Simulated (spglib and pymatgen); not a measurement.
Space group I4/mcm (No. 140); a = b = 7.7134 Å, c = 13.6533 Å, α = β = γ = 90.00°

| atom | site | symmetry | x | y | z |
|---|---|---|---|---|---|
| Y | 4c | 4/m.. | 0.0000 | 0.0000 | 0.0000 |
| Y | 16l | ..m | 0.1550 | 0.3450 | 0.1362 |
| Ni | 8h | m.2m | 0.3681 | 0.1319 | 0.0000 |
| Bi | 4a | 422 | 0.0000 | 0.0000 | 0.2500 |

The cell is strained by +2 % along [001]; perpendicular directions and fractional coordinates are kept.

Question: Which space group has the crystal after this change?

Answer: Tetragonal, point group 4/mmm (order 16, from 16), Pearson symbol tI32. Sites in one of the equivalent settings:

Space group I4/mcm (No. 140); a = 7.713 Å, b = 7.713 Å, c = 13.926 Å, α = 90.00°, β = 90.00°, γ = 90.00°

```csv
atom,site,symmetry,x,y,z
Y,4c,4/m..,0.0000,0.0000,0.0000
Y,16l,..m,0.1550,0.3450,0.1362
Ni,8h,m.2m,0.3681,0.1319,0.0000
Bi,4a,422,0.0000,0.0000,0.2500
```

Coordinates from mp-1189582 of the Materials Project (computed, not measured). Analysis: spglib and pymatgen, 0.01 Å.
